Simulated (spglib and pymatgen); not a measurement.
```yaml
crystal:
  lattice:
    - [0.00000, 5.07520, 5.07520]
    - [5.07520, 0.00000, 5.07520]
    - [5.07520, 5.07520, 0.00000]
  atoms:
    - { symbol: Dy, position: [0.12500, 0.12500, 0.62500] }
    - { symbol: Dy, position: [0.12500, 0.62500, 0.12500] }
    - { symbol: Dy, position: [0.12500, 0.12500, 0.12500] }
    - { symbol: Dy, position: [0.62500, 0.12500, 0.12500] }
    - { symbol: Ru, position: [0.62500, 0.62500, 0.12500] }
    - { symbol: Ru, position: [0.62500, 0.12500, 0.62500] }
    - { symbol: Ru, position: [0.62500, 0.62500, 0.62500] }
    - { symbol: Ru, position: [0.12500, 0.62500, 0.62500] }
    - { symbol: O, position: [0.25000, 0.25000, 0.25000] }
    - { symbol: O, position: [0.00000, 0.00000, 0.00000] }
    - { symbol: O, position: [0.28769, 0.71231, 0.28769] }
    - { symbol: O, position: [0.53769, 0.96231, 0.96231] }
    - { symbol: O, position: [0.71231, 0.28769, 0.71231] }
    - { symbol: O, position: [0.96231, 0.53769, 0.53769] }
    - { symbol: O, position: [0.28769, 0.28769, 0.71231] }
    - { symbol: O, position: [0.96231, 0.53769, 0.96231] }
    - { symbol: O, position: [0.71231, 0.71231, 0.28769] }
    - { symbol: O, position: [0.53769, 0.96231, 0.53769] }
    - { symbol: O, position: [0.71231, 0.28769, 0.28769] }
    - { symbol: O, position: [0.96231, 0.96231, 0.53769] }
    - { symbol: O, position: [0.28769, 0.71231, 0.71231] }
    - { symbol: O, position: [0.53769, 0.53769, 0.96231] }
```

**Question.** Give the reciprocal lattice vectors (with 2π) and the volume of the Brillouin zone.

**Answer.** rows in 1/Å:
```
-0.6190   0.6190   0.6190
 0.6190  -0.6190   0.6190
 0.6190   0.6190  -0.6190
```

Zone volume 0.9487 Å⁻³.

**Question.** How many irreducible k-points remain of a Γ-centred 8×8×8 mesh, with time reversal?

**Answer.** 29 of 512.

Structure: Materials Project mp-14968, relaxed with DFT. Worked out with spglib and pymatgen to 0.01 Å.
